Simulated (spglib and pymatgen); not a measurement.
## Al6GeW structure problem

```
Al6GeW
1.0
    5.03503     0.00000     0.00000
    0.00000     5.03503     0.00000
    0.00000     0.00000     5.03503
Al Ge W
6 1 1
Direct
  0.24546   0.00000   0.50000
  0.75454   0.00000   0.50000
  0.50000   0.24546   0.00000
  0.50000   0.75454   0.00000
  0.00000   0.50000   0.24546
  0.00000   0.50000   0.75454
  0.50000   0.50000   0.50000
  0.00000   0.00000   0.00000
```

Question: Compute the reciprocal basis b1, b2, b3 (a_i·b_j = 2π δ_ij).

Answer: rows in 1/Å:
```
1.2479  0.0000  0.0000
0.0000  1.2479  0.0000
0.0000  0.0000  1.2479
```

Zone volume 1.943 Å⁻³.

Question: How many irreducible k-points remain of a Γ-centred 8×8×8 mesh, with time reversal?

Answer: 45 of 512.

Coordinates from mp-1214809 of the Materials Project (computed, not measured). (spglib and pymatgen; tolerance 0.01 Å.)
